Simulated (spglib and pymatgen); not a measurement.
# YPt$_{3}$ in Pm-3m

```cif
data_Pt3Y
_chemical_formula_sum 'Y1 Pt3'
_space_group_name_H-M_alt 'Pm-3m'
_space_group_IT_number 221
_space_group_name_Hall '-P 4 2 3'
_cell_length_a 4.10036
_cell_length_b 4.10036
_cell_length_c 4.10036
_cell_angle_alpha 90.000
_cell_angle_beta 90.000
_cell_angle_gamma 90.000
loop_
_atom_site_label
_atom_site_type_symbol
_atom_site_symmetry_multiplicity
_atom_site_Wyckoff_symbol
_atom_site_fract_x
_atom_site_fract_y
_atom_site_fract_z
_atom_site_occupancy
Y1 Y 1 a 0.00000 0.00000 0.00000 1
Pt1 Pt 3 c 0.00000 0.50000 0.50000 1
```

Question: Do the factor-group analysis of the Γ-point phonons.

Answer: Point group m-3m, 4 atoms in the primitive cell, 12 modes. Γ = 3T1u + T2u. Acoustic: T1u. IR active: 2T1u. Raman active: none. Silent: T2u. (Labels as in phonopy's character tables, standard setting.)

Structure: Materials Project mp-2403, relaxed with DFT. By spglib and pymatgen, symprec 0.01 Å.
